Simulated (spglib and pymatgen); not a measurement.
Space group R-3, hexagonal axes (No. 148); a = b = 10.6841 Å, c = 6.4926 Å, α = β = 90.00°, γ = 120.00°

| atom | site | symmetry | x | y | z |
|---|---|---|---|---|---|
| Sr | 3a | -3. | 0.0000 | 0.0000 | 0.0000 |
| Mn | 9e | -1 | 0.0000 | 0.5000 | 0.0000 |
| Mn | 9d | -1 | 0.5000 | 0.5000 | 0.5000 |
| Mn | 3b | -3. | 0.0000 | 0.0000 | 0.5000 |
| O | 18f | 1 | 0.0494 | 0.2726 | 0.0817 |
| O | 18f | 1 | 0.1577 | 0.1459 | 0.3286 |

Question: Which reflections appear in the electron diffraction pattern down [1 -1 0]?

Answer: one of each Friedel pair, out to 0.75 1/Å (kinematic intensities, thin crystal, no double diffraction; above 0.5 % of the strongest):

```tsv
hkl	g (1/Å)	d (Å)	I (%)
110	0.187	5.342	0.8
220	0.374	2.671	100
003	0.462	2.164	11
1 1 -3	0.499	2.006	7.5
330	0.562	1.781	1.7
223	0.595	1.682	1.1
440	0.749	1.336	30
```

Structure: Materials Project mp-1105126, relaxed with DFT. Worked out with spglib and pymatgen to 0.01 Å.
